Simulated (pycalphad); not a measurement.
Computed with pycalphad from the COST 507 light-alloy database (1999), at 1 atm. The data set is of 1999 and partly superseded. Phase fractions are per mole of atoms.

Question: Compare equilibrium and Scheil-Gulliver solidification of Zn-58.15Al (wt.%).

Answer: Both start at the liquidus, 856 K. In full equilibrium the last liquid goes at 767 K (range 89 K), and at 750 K the alloy holds FCC_A1. With no diffusion in the solid (Scheil-Gulliver, steps of 2 K) the liquid lasts to an invariant point at 654 K (range 202 K), where the last 0.08 of it freezes; the solid then holds FCC_A1 0.94, HCP_ZN 0.06.

| last step ahead of the change, T (K) | liquid left there | liquid composition there (wt.%) | solids forming below it |
|---|---|---|---|
| 856 | 1.00 | 58.1 Al | FCC_A1 |
| 654 | 0.08 | 5.2 Al | FCC_A1 + HCP_ZN |
Solids once formed stay as they are in this model, so peritectic reactions do not proceed; the changes are located to one step.

FCC_A1 is fcc; HCP_ZN is hcp (Zn).
